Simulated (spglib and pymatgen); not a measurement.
A powder of CeMgTl is hexagonal.

Simulated powder pattern, Cu Kα, λ = 1.54184 Å (kinematic, ideal powder, no thermal factors, no anomalous dispersion; the 18 strongest lines at most, above 1 %, up to 2θ = 90°):

```csv
2θ (°),I/Imax (%)
22.78,32
22.91,46
26.52,12
29.61,46
32.53,100
35.32,9.7
37.51,25
40.16,32
40.24,27
44.41,17
46.81,18
52.67,15
56.18,20
61.47,16
63.34,19
63.40,10
64.56,14
76.05,12
```

Task: Assign Miller indices and find the cell.

Result: Centring P, a = b = 7.763 Å, c = 4.795 Å, α = β = 90.00°, γ = 120.00°. Lines: 22.78° (1 0 -1 1), 22.91° (1 1 -2 0), 26.52° (2 0 -2 0), 29.61° (1 1 -2 1), 32.53° (2 0 -2 1), 35.32° (2 1 -3 0), 37.51° (0002), 40.16° (2 1 -3 1), 40.24° (3 0 -3 0), 44.41° (1 1 -2 2), 46.81° (2 2 -4 0), 52.67° (3 1 -4 1), 56.18° (3 0 -3 2), 61.47° (2 2 -4 2), 63.34° (3 2 -5 1), 63.40° (4 1 -5 0), 64.56° (2 0 -2 3), 76.05° (4 1 -5 2). The structure behind the pattern has space group P-62m (No. 189); the lines alone need not fix it.

The structure is the DFT-relaxed one (GGA, GGA+U or r2SCAN) of Materials Project entry mp-21518. (spglib and pymatgen; tolerance 0.01 Å.)
